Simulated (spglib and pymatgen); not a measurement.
Space group P6₃/mcm (No. 193); a = b = 8.521 Å, c = 6.510 Å, α = β = 90.00°, γ = 120.00°

```
atom  site  symmetry       x       y       z
----  ----  --------  ------  ------  ------
Ho      6g       m2m  0.2534  0.2534  0.7500
Ho      4d       3.2  0.3333  0.6667  0.0000
Ga      6g       m2m  0.3943  0.3943  0.2500
```

In the conventional cell, repeated periodically, the Ga atom at (0.3943, 0.3943, 0.2500) of the first cell is replaced by Sc; no atom relaxes.

**Question.** Give the symmetry of the changed crystal and its independent sites.

**Answer.** Orthorhombic, point group mm2 (order 4, from 24), Pearson symbol oS32. Sites in one of the equivalent settings:

Space group Amm2 (No. 38); a = 6.5103 Å, b = 14.7589 Å, c = 8.5211 Å, α = β = γ = 90.00°

```
atom  site  symmetry       x       y       z
----  ----  --------  ------  ------  ------
Ho      2a       mm2  0.0000  0.0000  0.7466
Ho      2b       mm2  0.5000  0.5000  0.7534
Ho      4e       m..  0.5000  0.3733  0.3733
Ho      4d       m..  0.0000  0.1267  0.1267
Ho      8f         1  0.2500  0.3333  0.0000
Ga      4e       m..  0.5000  0.1972  0.1972
Ga      4d       m..  0.0000  0.3028  0.3028
Ga      2b       mm2  0.5000  0.5000  0.1057
Sc      2a       mm2  0.0000  0.0000  0.3943
```

Coordinates from mp-570816 of the Materials Project (computed, not measured). Analysis: spglib and pymatgen, 0.01 Å.
